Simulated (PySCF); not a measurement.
Gas-phase reaction: GeH3 + SiH4 = H3SiGeH3 + H

Computed with PySCF and rigid-rotor harmonic-oscillator thermochemistry at 1 bar. † marks an energy on the PBE0/def2-TZVP geometry and frequencies; other levels use their own. MP2 and CCSD(T) freeze the core. 6-31G* has spherical d functions here. Open shells (unrestricted): GeH3 (multiplicity 2), H (multiplicity 2); the rest are closed-shell singlets. Ge: all electrons, no relativistic terms. GeH3: computed as isolated molecules; such fragments, hydroxides, amides, oligomers or adducts are transient or little studied in the gas. MP2 isn't extrapolated to the basis-set limit; its ΔH°(298 K) is 69.3 kJ in def2-SVP and 64.3 kJ in def2-TZVPP. CCSD(T) isn't extrapolated to the basis-set limit; its ΔH°(298 K) is 82.8 kJ in def2-SVP and 76.8 kJ in def2-TZVPP. The harmonic model lacks anharmonicity and excited electronic states, which grow with temperature; levels with a mode under 35 cm⁻¹ are left out. Internal rotation in H3SiGeH3 is treated as a harmonic vibration of one conformer, which makes the entropy rough.

ΔH° and ΔS° at 298 K: BLYP/def2-TZVP† 94 kJ, -27 J/K; CCSD(T)/def2-TZVPP† 77 kJ, -27 J/K; HF/6-31G* 75 kJ, -29 J/K; M06-2X/def2-TZVP† 91 kJ, -27 J/K; MP2/def2-SVP† 69 kJ, -27 J/K; MP2/def2-TZVPP† 64 kJ, -27 J/K.

Problem. With the heat capacities included, give log10 K (1 bar) at 600, 800, 1000, 1800, 2000 K from BLYP/def2-TZVP†, CCSD(T)/def2-TZVPP†, HF/6-31G*, M06-2X/def2-TZVP†, MP2/def2-SVP†, MP2/def2-TZVPP†.

Solution. 
| T (K) | BLYP/def2-TZVP† | CCSD(T)/def2-TZVPP† | HF/6-31G* | M06-2X/def2-TZVP† | MP2/def2-SVP† | MP2/def2-TZVPP† |
|---|---|---|---|---|---|---|
| 600 | -9.4 | -7.9 | -7.8 | -9.2 | -7.2 | -6.8 |
| 800 | -7.2 | -6.0 | -6.0 | -7.0 | -5.5 | -5.2 |
| 1000 | -5.8 | -4.9 | -4.9 | -5.6 | -4.5 | -4.2 |
| 1800 | -3.2 | -2.7 | -2.7 | -3.1 | -2.4 | -2.3 |
| 2000 | -2.8 | -2.3 | -2.4 | -2.7 | -2.2 | -2.0 |
